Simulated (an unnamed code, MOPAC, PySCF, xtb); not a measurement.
Torsion C1–C2–C3–O4 in C3H4O (SMILES C=CC=O); at each angle all else is relaxed with GFN2-xTB, and the levels are single points there.
Geometry at 180° (charge 0, multiplicity 1):
| atom | x (Å) | y (Å) | z (Å) |
|---|---|---|---|
| C | 1.1957 | 0.0538 | -0.0844 |
| C | 0.0304 | -0.4400 | 0.3172 |
| C | -1.2465 | 0.1633 | -0.0709 |
| O | -2.3303 | -0.2400 | 0.2621 |
| H | 1.2465 | 0.9259 | -0.7174 |
| H | 2.1357 | -0.3876 | 0.2005 |
| H | -0.0322 | -1.3130 | 0.9519 |
| H | -1.1403 | 1.0548 | -0.7212 |

On the grid 0° to 180°, 100° is the highest and 180° the lowest point at MP2/CBS(cc-pVTZ, cc-pVQZ) + ΔCCSD(T)/cc-pVTZ.

Frozen-core correlation. Rows in 6-31G* carry no dispersion term and start afresh at each structure (6-31G* with six Cartesian d functions). The state that PM3, PM7 reach isn't checked; PM7 holds dispersion and hydrogen-bond terms.

Programs: the unnamed code with Gaussian orbitals; MOPAC for PM3, PM7 (differences of heats of formation); PySCF for 6-31G* rows, the dispersion terms; xtb for the GFN methods. Each number belongs to the level named beside it.

```
level                 energy at 100° less that at 180° (kcal/mol)
--------------------  -------------------------------------------
GFN-FF                                                       2.28
PM3                                                          1.07
PM7                                                          0.77
PBE-D4/def2-TZVPP                                            8.67
r2SCAN-D4/def2-TZVPP                                         9.15
M06-2X/6-31G*                                                8.48
MP2/cc-pVDZ                                                  8.56
CCSD(T)/cc-pVDZ                                              8.06
CCSD(T)/cc-pVTZ                                                 ?
```

Q: Fill in the missing entries.

A: 
- CCSD(T)/cc-pVTZ, energy at 100° less that at 180° (kcal/mol): 7.75
